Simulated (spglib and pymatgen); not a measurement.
Simulated powder pattern, Co Kα, λ = 1.79026 Å (kinematic, ideal powder, no thermal factors, no anomalous dispersion; the 14 strongest lines at most, above 1 %, up to 2θ = 90°):

```
2θ (°)  I/Imax (%)
------  ----------
22.24          100
43.34           33
45.37          8.6
52.89           47
58.06          9.1
70.69           15
78.07           24
82.40           13
```

Question: Pick the candidate that matches the pattern.
(A) MnO2, P4₂/m (No. 84), a = b = 9.3267 Å, c = 2.8558 Å, α = β = γ = 90.00°
(B) MnO2, Fd-3m, origin choice 1 (No. 227), a = b = c = 8.0400 Å, α = β = γ = 90.00°
(C) MnO2, P2/m (No. 10), a = 9.2825 Å, b = 2.8559 Å, c = 9.3744 Å, α = γ = 90.00°, β = 91.87°
(D) MnO2, P-3m1 (No. 164), a = b = 2.8566 Å, c = 4.6014 Å, α = β = 90.00°, γ = 120.00°

Answer: B, MnO2, Fd-3m, origin choice 1 (No. 227), a = b = c = 8.0400 Å, α = β = γ = 90.00°

Other candidates: MnO2, DFT-relaxed, Materials Project mp-796336; MnO2, DFT-relaxed, Materials Project mp-796340; MnO2, DFT-relaxed, Materials Project mp-25223.

Structure: Materials Project mp-25275, relaxed with DFT. Analysis: spglib and pymatgen, 0.01 Å.
